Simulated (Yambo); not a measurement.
Material: KYO$_{2}$ (space group R-3m, No. 166) under isotropic strain of +1 % on all lattice vectors; a = b = c = 6.5206 Å, α = β = γ = 30.86° (4 atoms in the cell). The PBEsol cell relaxed from Materials Project entry mp-8409 was given an isotropic strain of +1 % on all lattice vectors, and the atoms were relaxed again.

With norm-conserving PBEsol (Quantum ESPRESSO, 84 Ry, without SOC), the gap between the mesh's edge points (Γ → F) is 3.978 eV.

Task: Estimate the G0W0 gap between the same points from Yambo (4×4×4 Γ-centred k mesh, 122 bands and a 8 Ry block in the screening, 122 bands in G with the Bruneval-Gonze terminator, plasmon pole fitted at 27.2 eV).

Result: The correction is 2.016 eV, giving 5.994 eV, 1.5 times the PBEsol value. Among the k points computed, the smallest G0W0 gap is 5.75 eV, Γ → Γ. Convergence of the G0W0 settings was not tested. 

The structure is a Materials Project entry; no match was found in the copy of COD used, and its stability was not checked.
